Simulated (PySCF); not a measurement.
Gas-phase reaction: 3 PH3 + Si2H5 + SiH = 3 H3SiPH2

Computed with PySCF and rigid-rotor harmonic-oscillator thermochemistry at 1 bar. † marks an energy on the PBE0/def2-TZVP geometry and frequencies; other levels use their own. MP2 and CCSD(T) freeze the core. Open shells (unrestricted): Si2H5 (multiplicity 2), SiH (multiplicity 2, electronic degeneracy 4); the rest are closed-shell singlets. Spin-orbit splitting is ignored; it lowers the true energy and changes the entropy of SiH. Si2H5: computed as isolated molecules; such fragments, hydroxides, amides, oligomers or adducts are transient or little studied in the gas. MP2 isn't extrapolated to the basis-set limit; its ΔH°(298 K) is -497.8 kJ in def2-SVP and -537.1 kJ in def2-TZVPP. CCSD(T) isn't extrapolated to the basis-set limit; its ΔH°(298 K) is -467.8 kJ in def2-SVP and -503.6 kJ in def2-TZVPP. The harmonic model lacks anharmonicity and excited electronic states, which grow with temperature; levels with a mode under 35 cm⁻¹ are left out. Internal rotation in Si2H5, H3SiPH2 is treated as a harmonic vibration of one conformer, which makes the entropy rough. Warning, large T1 diagnostic: SiH (CCSD(T)/def2-TZVPP†).

```tsv
level	ΔE electronic, kJ	ΔH°(298 K), kJ	ΔS°(298 K), J/K	ΔG°(1400 K), kJ
CCSD(T)/def2-SVP†	-483	-468	-282	-90
CCSD(T)/def2-TZVPP†	-519	-504	-282	-126
M06-2X/def2-TZVP†	-528	-512	-282	-135
MP2/def2-SVP†	-513	-498	-282	-120
PBE0/def2-SVP†	-528	-512	-282	-135
PBE0/def2-TZVP	-534	-518	-282	-141
LDA/def2-TZVP†	-600	-585	-282	-208
```
ΔH° is lowest at LDA/def2-TZVP† and highest at CCSD(T)/def2-SVP†. No reference value is set beside these.
